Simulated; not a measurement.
## Habitual settings against a tight run: Cu₃Sb (P1, 4 atoms in the cell)

Self-consistent single point.

```xyz
4
Lattice="3.8973 0.0000 0.0000 0.0000 3.8973 0.0000 0.0000 0.0000 3.8973" Properties=species:S:1:pos:R:3 pbc="T T T"
Cu     1.9579     1.8541    -0.0659
Cu     0.0117     1.9328     2.0456
Cu     1.9800    -0.0512     1.9163
Sb    -0.0523     0.1616     0.0014
```

Method: PBEsol, PAW files made with PBE (plane waves).

Base settings: basis.ecutwfc = 30.9 Ry; kpoints.mp_grid.grid = 6 6 6; hamiltonian.xc = pbesol; hamiltonian.pseudopotentials = {kind: paw} (the program's default PAW files); scf.occupations.method = gaussian; scf.occupations.width = 0.0037 Ry.

Tight run (finer mesh or higher cutoff; not a proven limit): basis.ecutwfc: 30.9 Ry → 43.4 Ry; kpoints.mp_grid.grid: 6 6 6 → 9 9 9; scf.convergence.dr2_threshold: default (1e-07 eV) → 1e-09 eV. It gave Fermi level (on the code's own zero) 15.56 eV; pressure -2.78 GPa; largest force (vector length) 1.501 eV/Å.

Quick runs, as changes from the base:
- A: the base itself
- B: basis.ecutwfc: 30.9 Ry → 21.7 Ry; kpoints.mp_grid.grid: 6 6 6 → 8 8 8; hamiltonian.xc: pbesol → lda; scf.occupations.method: gaussian → fermi_dirac; scf.occupations.width: 0.0037 Ry → 0.0147 Ry [LDA (PW92)]
- C: basis.ecutwfc: 30.9 Ry → 15.4 Ry; kpoints.mp_grid.grid: 6 6 6 → 4 4 4; scf.occupations.method: gaussian → cold; scf.occupations.width: 0.0037 Ry → 0.0367 Ry; kpoints.mp_grid.shift: default → 0.5 0.5 0.5
- D: basis.ecutwfc: 30.9 Ry → 18.4 Ry; kpoints.mp_grid.shift: default → 0.5 0.5 0.5; scf.convergence.dr2_threshold: default (1e-07 eV) → 0.0001 eV
- E: basis.ecutwfc: 30.9 Ry → 21.7 Ry; kpoints.mp_grid.grid: 6 6 6 → 4 4 4
- F: basis.ecutwfc: 30.9 Ry → 15.4 Ry; kpoints.mp_grid.grid: 6 6 6 → 2 2 2; scf.convergence.dr2_threshold: default (1e-07 eV) → 0.001 eV

Energies are extrapolated to zero smearing width, which holds to low order in the width alone.

Dashes: energy of B, another energy zero; time of C, D, E, F, under 30 s.

† marks runs with another functional, U, potentials or spin treatment: their distance from the tight run is not a convergence error alone.

The count of work is k-points × plane waves × bands × iterations; it is no time. Core times come from one kind of shared machine and are given to one figure; runs under 30 s give none.

Pressures in the table are the program's without its Pulay estimate, at a fixed set of plane waves; the tight run's value above holds the estimate.

The starting cell comes from a database of computed structures (which also holds hypothetical and non-ambient phases and stackings), without a prior relaxation at this level. Its atoms were displaced at random from the sites of space group no. 221. Spin polarisation is off. In the base run, forces exceed 1 eV/Å. The run gives no clean gap (levels at the Fermi energy touch, overlap or are partly filled at this smearing), which alone does not show that the compound is a metal.

```
run  energy less tight (meV/atom)  pressure less tight (GPa)  largest miss in a force vector (eV/Å)  count of work / tight  core time / tight (rough)
---  ----------------------------  -------------------------  -------------------------------------  ---------------------  -------------------------
A                             1.5                      -0.19                                  0.020                   0.15                        0.2
B†                              –                     -19.17                                  0.110                   0.20                        0.2
C                          6000.0                    -333.71                                  0.636                  0.012                          –
D                          1184.9                     -83.03                                  0.145                  0.036                          –
E                           141.0                     -15.91                                  0.090                  0.024                          –
F                          6190.3                    -334.82                                  0.710                 0.0023                          –
```

Among the runs at the tight run's level, the energy misses run from 1.5 to 6190.3 meV/atom.

Keys are those of the program.
